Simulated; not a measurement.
Bond stretch in GaMg (anion, charge -1), lowest triplet found (which spin is the ground state isn't settled by this scan).

Levels: UCCSD(T) = CCSD(T) on UHF/aug-cc-pVDZ, cores with 3d frozen; FCI = full CI/aug-cc-pVDZ, cores with 3d frozen; MRCISD+Q = FIC MRCISD+Q on CASSCF(6,8)/aug-cc-pVDZ, cores with 3d frozen.

Total energies in hartree (comparable only within one method and basis):

```tsv
R / Å	UCCSD(T)	FCI	MRCISD+Q
1.91	-2122.81240	-2122.81557	-2122.81583
2.03	-2122.85138	-2122.85472	-2122.85496
2.19	-2122.88489	-2122.88833	-2122.88858
2.30	-2122.89925	-2122.90270	-2122.90296
2.40	-2122.90794	-2122.91133	-2122.91162
2.52	-2122.91434	-2122.91763	-2122.91796
2.60	-2122.91681	-2122.92001	-2122.92036
2.66	-2122.91795	-2122.92106	-2122.92144
2.73	-2122.91866	-2122.92167	-2122.92207
2.82	-2122.91882	-2122.92168	-2122.92213
2.95	-2122.91798	-2122.92060	-2122.92117
3.11	-2122.91458	-2122.91834	-2122.91656
3.30	-2122.91337	-2122.91508	-2122.91527
```

The scan ran from 1.91 to 9.00 Å; beyond the distances shown full CI changes its symmetry label. The unrestricted determinant behind UCCSD(T) is spin-contaminated at 1.91 to 3.11 Å (<S²> up to 2.7, against 2.00 for a pure triplet). Where the anion isn't bound against loss of the electron, the finite basis alone holds it. The natural occupations jump between 2.95 and 3.11 Å in the active space behind MRCISD+Q.
